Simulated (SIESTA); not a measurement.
SIESTA 5.4.2, DFT, PBE, numerical atomic orbitals DZP, PseudoDojo PBE standard norm-conserving (rewritten from UPF to PSML): RbBa4Sb3O (from the phase in space group 140, mp-559270) (O2Rb2Sb6Ba8), 18 atoms. Basis and mesh were picked for this test and aren't claimed converged.

| Item | Result |
|---|---|
| cell | 10.56, 10.56, 10.56 Å; 129.1, 129.1, 74.8° |
| task | scf |
| k mesh | 4×4×4 |
| PAO.BasisSize | DZP |
| PAO.EnergyShift | 0.01 Ry |
| MeshCutoff | 300 Ry |
| ElectronicTemperature | 300 K |
| MaxSCFIterations | 200 |
| SCF.DM.Tolerance | 0.0001 |
| Diag.ParallelOverK | true |
| SolutionMethod | diagon (default) |
| Diag.Algorithm | Divide-and-Conquer (default) |
| SCF.H.Tolerance | 0.001 eV (default) |
| k-points | 44 |
| basis orbitals | 224 |
| electrons | 200 |
| real-space mesh | 96×96×80 |

Settings of this run: SCF.Mixer.Method = linear, SCF.Mixer.Weight = 0.25, SCF.Mixer.History = 6, SCF.Mix = Hamiltonian, SCF.Mix.First = true; 2 ranks.

| iteration | FreeEng (eV) | dDmax | dHmax (eV) |
|---|---|---|---|
| 1 | -23289.213565 | 1.241117 | 19.619573 |
| 2 | -23302.148933 | 0.429531 | 4.893735 |
| 3 | -23303.414462 | 0.125283 | 0.981319 |
| 4 | -23303.590569 | 0.035315 | 0.642659 |
| 5 | -23303.663462 | 0.026739 | 0.426145 |
| 6 | -23303.696108 | 0.019629 | 0.331833 |
| 7 | -23303.711288 | 0.014120 | 0.248403 |
| 8 | -23303.718483 | 0.010037 | 0.181936 |
| 9 | -23303.721929 | 0.007083 | 0.131715 |
| 10 | -23303.723591 | 0.004975 | 0.094737 |
| 11 | -23303.724396 | 0.003485 | 0.067889 |
| 12 | -23303.724788 | 0.002437 | 0.048550 |
| 13 | -23303.724979 | 0.001702 | 0.034680 |
| 14 | -23303.725072 | 0.001188 | 0.024760 |
| 15 | -23303.725118 | 0.000829 | 0.017674 |
| 16 | -23303.725141 | 0.000579 | 0.012616 |
| 17 | -23303.725152 | 0.000404 | 0.009008 |
| 18 | -23303.725157 | 0.000282 | 0.006433 |
| 19 | -23303.725160 | 0.000197 | 0.004596 |
| 20 | -23303.725161 | 0.000138 | 0.003285 |
| 21 | -23303.725162 | 0.000096 | 0.002349 |
| 22 | -23303.725162 | 0.000067 | 0.001680 |
| 23 | -23303.725163 | 0.000047 | 0.001203 |
| 24 | -23303.725163 | 0.000036 | 0.000861 |

It converged after 24 SCF iterations.

**Question.** Which change of one setting makes this cycle converge in far fewer steps?

**Answer.** One answer among several that fit: SCF.Mixer.Method = Pulay (12 SCF iterations) or SCF.Mixer.Method = Broyden (13 SCF iterations), all else kept. The first change moves the result by: energy equal as printed, forces (largest component) 0.048 meV/Å, pressure under 0.001 GPa. Counts are of single runs.
